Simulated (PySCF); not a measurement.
Gas-phase reaction: ZrOCl2 + 2 Cl + 2 HO2 = ZrCl4.H2O + 4 O, at 2000 K and a standard pressure of 1 bar. Level: PBE0/def2-SVP†.

Energies from PySCF, thermal terms from the rigid-rotor harmonic-oscillator model, ideal gas at 1 bar. † marks an energy on the PBE0/def2-TZVP geometry and frequencies. Open shells (unrestricted): Cl (multiplicity 2, electronic degeneracy 6), HO2 (multiplicity 2), O (multiplicity 3, electronic degeneracy 9); the rest are closed-shell singlets. Spin-orbit splitting is ignored; it lowers the true energy and changes the entropy of Cl, O. Zr: scalar-relativistic def2 core potential, no spin-orbit coupling. Adducts (ZrCl4.H2O) have no counterpoise correction, and HF, PBE, BLYP, B3LYP and PBE0 lack dispersion. ZrOCl2, ZrCl4.H2O: computed as isolated molecules; such fragments, hydroxides, amides, oligomers or adducts are transient or little studied in the gas. The harmonic model lacks anharmonicity and excited electronic states, which grow with temperature; levels with a mode under 35 cm⁻¹ are left out. Soft modes under 120 cm⁻¹ make the harmonic entropy rough for ZrOCl2, ZrCl4.H2O.

```tsv
species	E (Ha)	H(2000 K) − E (kJ/mol)	S°(2000 K) (J/mol/K)
ZrOCl2	-1042.13132	167.3	491.7
Cl	-459.83854	41.6	207.8
HO2	-150.62938	127.5	311.9
ZrCl4.H2O	-1963.29874	387.6	746.0
O	-74.92490	41.6	201.3
```
E: electronic energy; H − E holds the zero-point and thermal terms. 1 Ha = 2625.5 kJ/mol.

### Question
Work out ΔH°, ΔS°, ΔG° and log10 K from these numbers.

### Answer
1. ΔE = 1×(-1963.29874) + 4×(-74.92490) − 1×(-1042.13132) − 2×(-459.83854) − 2×(-150.62938) = 0.06882 Ha = 180.7 kJ.
2. Δ(H − E) = 1×(387.6) + 4×(41.6) − 1×(167.3) − 2×(41.6) − 2×(127.5) = 48.5 kJ, so ΔH° = 229.2 kJ.
3. ΔS° = 1×(746.0) + 4×(201.3) − 1×(491.7) − 2×(207.8) − 2×(311.9) = 20.1 J/K; the number of gas molecules stays the same.
4. ΔG° = ΔH° − TΔS° = 229.2 − 2000×(20.1)/1000 = 189.0 kJ.
5. log10 K = −ΔG°/(RT ln 10) = -4.94, with RT ln 10 = 38.29 kJ/mol; at standard pressures the reactants are favoured.
6. A shift of 10 kJ in ΔE would move log10 K by 0.26 here.
For scale, ΔH°(298 K) is 176 kJ at this level, 175 kJ at ωB97M-V/def2-TZVP†, and runs from -462 to 1231 kJ over the 17 levels computed.
